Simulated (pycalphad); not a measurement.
CALPHAD calculation (pycalphad, COST 507 light-alloy database (1999)), 1 atm. The database dates from 1999; later assessments differ in places, in temperatures and in the compounds included. Amounts are mole fractions of atoms.

Question: Give the equilibrium state of Al-5.08Mn-0.62Fe (at.%) at 650 K.

Answer: FCC_A1, fraction 0.602, with 0.01 Mn, <0.01 Fe at.%; AL6MN, fraction 0.398, with 12.7 Mn, 1.6 Fe at.%.

Question: Give the equilibrium state of Al-5.08Mn-0.62Fe (at.%) at 1075 K.

Answer: LIQUID, fraction 0.959, with 4.5 Mn, 0.60 Fe at.%; AL4MN, fraction 0.041, with 18.9 Mn, 1.1 Fe at.%.

Database names, with the compositions (at.%) that they take in these runs: AL4MN: Al 80 Mn 19 Fe 1; AL6MN: Al 86 Mn 12 Fe 2. FCC_A1 is fcc.
